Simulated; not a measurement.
The density of states at the Fermi level in a series of structures.

Cell A: AlV2C (P6₃/mmc), 8 atoms in the cell, a perfect crystal on lattice vectors that match the other cells'; this is a cell from a database of computed structures that this text hasn't matched to a measured one; spin state with PBE: no moments, k-point mesh 18×18×4 on the run's own vectors.

Cell B: a slab of AlV2C (P6₃/mmc) cut along (0001), 8 atoms, hexagonal cell of 2.91 Å (7.3 Å²), symmetry P3m1, 10.9 Å thick under 16 Å of vacuum, in-plane vectors held at the crystal's; planes from bottom to top: (Al | V | C | V) × 2, its two faces unlike (dipole correction applied); all atoms within 0.5 Å of the crystal's sites, so no reconstruction; the host is a cell from a database of computed structures that this text hasn't matched to a measured one; spin state with PBE: no moments, k-point mesh 18×18×1.
```
CELL_PARAMETERS angstrom
      2.90617     0.00000     0.00000
     -1.45309     2.51682     0.00000
      0.00000     0.00000    26.98931
ATOMIC_POSITIONS crystal
  Al 0.33333 0.66667 0.29667
  Al 0.66667 0.33333 0.53967
  V  0.33333 0.66667 0.45965
  V  0.66667 0.33333 0.37663
  V  0.66667 0.33333 0.70139
  V  0.33333 0.66667 0.62043
  C  0.00000 0.00000 0.66257
  C  0.00000 0.00000 0.41819
```

Computed with an electronic-structure code (plane waves, PAW), the program's default PAW set, cutoff 420 eV. The structures are at rest with PBE, within the held lattices. Neutral cells; Fermi-Dirac smearing of at most 0.10 eV in the solids, energies taken to zero width. Cells are local rest points, mostly with their start's symmetry. No correction for cell size. A dispersion term ran beside these levels; it doesn't touch the electrons. Both spins, broadened by a Gaussian of 0.2 eV on the run's mesh.

Give the density of states at the Fermi level (states/eV per atom) at the level PBE, cell by cell.


```json
[
 {"system": "A", "PBE": "0.56"},
 {"system": "B", "PBE": "0.75"}
]
```

With PBE the value of B exceeds that of A by 0.19 states/eV per atom.

The program is a quantum-chemistry and plane-wave code.
